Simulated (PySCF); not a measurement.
Job for PySCF: R-M06-2X/def2-TZVPPD on CH3NO (SMILES NC=O) with ghost functions.

```python
from pyscf import gto, dft

mol = gto.M(
    atom='''
    N    -0.62419764   -0.73527313    3.55801575
    C     0.34040075    0.17946393    3.80452572
    O     0.96127769    0.78213046    2.95434026
    H    -0.86569879   -0.95057593    2.60108969
    H    -1.10271392   -1.19928458    4.30930742
    H     0.51764347    0.33288290    4.88445745
    ghost-As   -0.02392984   -0.11654926    0.02465880
    ghost-H   -0.03194475    1.40128088    0.02419695
    ghost-H   -0.13699291   -0.20692804   -1.49649197
    ghost-H    1.49145075   -0.20073349    0.00587807
    ''',
    basis='def2-tzvppd',
    charge=0, spin=0, verbose=4, max_memory=1800)
mf = dft.RKS(mol, xc='m062x').density_fit(auxbasis='def2-universal-jkfit')
mf.grids.level = 4
mf.conv_tol = 1e-9
mf.max_cycle = 150
mf.kernel()
mf.dip_moment()
```

Output:

```
PySCF version 2.14.0

[INPUT] verbose = 4
[INPUT] num. atoms = 10
[INPUT] num. electrons = 24
[INPUT] charge = 0
[INPUT] spin (= nelec alpha-beta = 2S) = 0
[INPUT] symmetry False subgroup None
[INPUT] Mole.unit = angstrom
[INPUT] Symbol           X                Y                Z      unit          X                Y                Z       unit  Magmom
[INPUT]  1 N     -0.624197640000  -0.735273130000   3.558015750000 AA   -1.179562587200  -1.389464842452   6.723675314389 Bohr   0.0
[INPUT]  2 C      0.340400750000   0.179463930000   3.804525720000 AA    0.643264190097   0.339137676938   7.189511644664 Bohr   0.0
[INPUT]  3 O      0.961277690000   0.782130460000   2.954340260000 AA    1.816551563755   1.478012363080   5.582893970176 Bohr   0.0
[INPUT]  4 H     -0.865698790000  -0.950575930000   2.601089690000 AA   -1.635933619467  -1.796328168304   4.915347139530 Bohr   0.0
[INPUT]  5 H     -1.102713920000  -1.199284580000   4.309307420000 AA   -2.083827302546  -2.266319401614   8.143410810356 Bohr   0.0
[INPUT]  6 H      0.517643470000   0.332882900000   4.884457450000 AA    0.978204388470   0.629057512551   9.230286847591 Bohr   0.0
[INPUT]  7 GHOST-As  -0.023929840000  -0.116549260000   0.024658800000 AA   -0.045220843805  -0.220246181421   0.046598378560 Bohr   0.0
[INPUT]  8 GHOST-H  -0.031944750000   1.401280880000   0.024196950000 AA   -0.060366828618   2.648037086790   0.045725608550 Bohr   0.0
[INPUT]  9 GHOST-H  -0.136992910000  -0.206928040000  -1.496491970000 AA   -0.258879080907  -0.391037323093  -2.827959970911 Bohr   0.0
[INPUT] 10 GHOST-H   1.491450750000  -0.200733490000   0.005878070000 AA    2.818433445777  -0.379331320128   0.011107942441 Bohr   0.0

nuclear repulsion = 71.3266791165382
number of shells = 100
number of NR pGTOs = 382
number of NR cGTOs = 270
basis = def2-tzvppd
ecp = {}


******** <class 'pyscf.df.df_jk.DFRKS'> ********
method = DFRKS
initial guess = minao
damping factor = 0
level_shift factor = 0
DIIS = <class 'pyscf.scf.diis.CDIIS'>
diis_start_cycle = 1
diis_space = 8
diis_damp = 0
SCF conv_tol = 1e-09
SCF conv_tol_grad = None
SCF max_cycles = 150
direct_scf = False
XC library pyscf.dft.libxc version 7.1.2
    S. Lehtola, C. Steigemann, M. J. T. Oliveira, and M. A. L. Marques,  SoftwareX 7, 1–5 (2018)
XC functionals = m062x
    Y. Zhao and D. G. Truhlar,  Theor. Chem. Acc. 120, 215 (2008)
    Y. Zhao and D. G. Truhlar,  Theor. Chem. Acc. 120, 215 (2008)
radial grids:
    Treutler-Ahlrichs [JCP 102, 346 (1995); DOI:10.1063/1.469408] (M4) radial grids

becke partition: Becke, JCP 88, 2547 (1988); DOI:10.1063/1.454033
pruning grids: <function nwchem_prune>
grids dens level: 4
symmetrized grids: False
atomic radii adjust function: <function treutler_atomic_radii_adjust>
small_rho_cutoff = 0
Set gradient conv threshold to 3.16228e-05
Initial guess from minao.
tot grids = 209184
******** <class 'pyscf.df.df.DF'> ********
auxbasis = def2-universal-jkfit
init E= -170.297774810246
  HOMO = -0.333681318662741  LUMO = -0.0241508025598662  gap/eV = 8.42275
cycle= 1 E= -169.770023096291  delta_E= 0.528  |g|= 0.775  |ddm|= 1.73
  HOMO = -0.178615641903189  LUMO = -0.00816105064992456  gap/eV = 4.63831
cycle= 2 E= -169.546236212113  delta_E= 0.224  |g|= 1.37  |ddm|= 1.43
  HOMO = -0.335404957052262  LUMO = 0.00595526260969237  gap/eV = 9.28888
cycle= 3 E= -169.894920338898  delta_E= -0.349  |g|= 0.0794  |ddm|= 1.07
  HOMO = -0.341200872638351  LUMO = 0.005539939657627  gap/eV = 9.43530
cycle= 4 E= -169.895786091145  delta_E= -0.000866  |g|= 0.0532  |ddm|= 0.0749
  HOMO = -0.342808757255166  LUMO = 0.0069843252221915  gap/eV = 9.51835
cycle= 5 E= -169.896336970749  delta_E= -0.000551  |g|= 0.00745  |ddm|= 0.0348
  HOMO = -0.343055304837982  LUMO = 0.00698921585039969  gap/eV = 9.52520
cycle= 6 E= -169.896355965484  delta_E= -1.9e-05  |g|= 0.00294  |ddm|= 0.0116
  HOMO = -0.343838869095646  LUMO = 0.00706603815570617  gap/eV = 9.54861
cycle= 7 E= -169.896358938519  delta_E= -2.97e-06  |g|= 0.0011  |ddm|= 0.00485
  HOMO = -0.343799352964822  LUMO = 0.00709999825939178  gap/eV = 9.54846
cycle= 8 E= -169.896359336085  delta_E= -3.98e-07  |g|= 0.000213  |ddm|= 0.00157
  HOMO = -0.343856744928345  LUMO = 0.00710239444318361  gap/eV = 9.55008
cycle= 9 E= -169.896359352288  delta_E= -1.62e-08  |g|= 3.84e-05  |ddm|= 0.000315
  HOMO = -0.343860439501058  LUMO = 0.00710283585382143  gap/eV = 9.55020
cycle= 10 E= -169.896359352678  delta_E= -3.91e-10  |g|= 7.82e-06  |ddm|= 5.66e-05
  HOMO = -0.343862479355793  LUMO = 0.00710322823829657  gap/eV = 9.55026
Extra cycle  E= -169.89635935268  delta_E= -2.13e-12  |g|= 8.45e-06  |ddm|= 1.52e-05
converged SCF energy = -169.89635935268
Dipole moment(X, Y, Z, Debye): -2.59471, -2.49000,  1.81606
```

The calculation finished and met its thresholds.

Cost: around 80 core-seconds (rough).
